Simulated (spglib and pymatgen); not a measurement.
# HfPt₃ in P6₃/mmc

```cif
data_Hf4Pt12
_chemical_formula_sum 'Hf4 Pt12'
_space_group_name_H-M_alt 'P63/mmc'
_space_group_IT_number 194
_space_group_name_Hall '-P 6c 2c'
_cell_length_a 5.66296
_cell_length_b 5.66296
_cell_length_c 9.25237
_cell_angle_alpha 90.000
_cell_angle_beta 90.000
_cell_angle_gamma 120.000
loop_
_atom_site_label
_atom_site_type_symbol
_atom_site_symmetry_multiplicity
_atom_site_Wyckoff_symbol
_atom_site_fract_x
_atom_site_fract_y
_atom_site_fract_z
_atom_site_occupancy
Hf1 Hf 2 a 0.00000 0.00000 0.00000 1
Hf2 Hf 2 c 0.33333 0.66667 0.25000 1
Pt1 Pt 6 g 0.50000 0.50000 0.50000 1
Pt2 Pt 6 h 0.33876 0.16938 0.25000 1
```

Question: How many optical modes are there at Γ, of which symmetry, and which show in IR and Raman spectra?

Answer: Point group 6/mmm, 16 atoms in the primitive cell, 48 modes. Γ = A1g + A2g + 2B1g + E1g + 3E2g + A1u + 5A2u + 2B1u + 4B2u + 7E1u + 5E2u. Acoustic: A2u + E1u. IR active: 4A2u + 6E1u. Raman active: A1g + E1g + 3E2g. Silent: A2g + 2B1g + A1u + 2B1u + 4B2u + 5E2u. (Labels as in phonopy's character tables, standard setting.)

Structure: Materials Project mp-11456, relaxed with DFT. (spglib and pymatgen; tolerance 0.01 Å.)
